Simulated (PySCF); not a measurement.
Isomers of C2H5B. All species are isolated molecules in the gas phase. One relaxed conformer stands for each flexible species; it need not be the lowest. Strings in code marks are SMILES.

The S1–T1 gap (TDA) from two functionals at the same geometries (B3LYP-D3(BJ)/def2-TZVP), both in PySCF: PBE-D3(BJ)/def2-TZVP and B3LYP-D3(BJ)/def2-TZVP. B3LYP has the VWN-RPA correlation part, as in Gaussian. Excitations are Tamm–Dancoff values on a coarser integration grid. The basis has no diffuse functions, so Rydberg states are missing or too high.

```tsv
species	PBE-D3(BJ)/def2-TZVP (eV)	B3LYP-D3(BJ)/def2-TZVP (eV)
`[H]/B=C/C`	0.48	0.41
`C=BC`	0.44	0.38
`BC=C`	1.14	1.65
`C1CB1`	0.70	0.62
```

Over these rows, drawn at random from the members with no instability flagged (it was tested for open shells, ions and some series alone), PBE minus B3LYP-D3(BJ): mean -0.08 eV, from -0.51 eV to +0.08 eV.
